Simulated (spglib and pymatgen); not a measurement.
Space group P2₁/c (No. 14); a = 5.2002 Å, b = 11.0391 Å, c = 7.3434 Å, α = γ = 90.00°, β = 93.83°

```
atom  site  symmetry       x       y       z
----  ----  --------  ------  ------  ------
Ir      2d        -1  0.5000  0.0000  0.5000
Cl      4e         1  0.2745  0.3541  0.4707
Cl      4e         1  0.0307  0.6518  0.3859
F       4e         1  0.6517  0.4295  0.2132
F       4e         1  0.6044  0.1331  0.3636
F       4e         1  0.1936  0.4182  0.0400
```

Task: List all atoms of the conventional cell.

Result: 22 atoms, in fractional coordinates:

```csv
atom,x,y,z
Ir,0.5000,0.0000,0.5000
Ir,0.5000,0.5000,0.0000
Cl,0.2745,0.1459,0.9707
Cl,0.2745,0.3541,0.4707
Cl,0.7255,0.6459,0.5293
Cl,0.7255,0.8541,0.0293
Cl,0.0307,0.6518,0.3859
Cl,0.0307,0.8482,0.8859
Cl,0.9693,0.1518,0.1141
Cl,0.9693,0.3482,0.6141
F,0.3483,0.5705,0.7868
F,0.3483,0.9295,0.2868
F,0.6517,0.0705,0.7132
F,0.6517,0.4295,0.2132
F,0.3956,0.6331,0.1364
F,0.3956,0.8669,0.6364
F,0.6044,0.1331,0.3636
F,0.6044,0.3669,0.8636
F,0.1936,0.0818,0.5400
F,0.1936,0.4182,0.0400
F,0.8064,0.5818,0.9600
F,0.8064,0.9182,0.4600
```

Structure: Materials Project mp-29870, relaxed with DFT. Worked out with spglib and pymatgen to 0.01 Å.
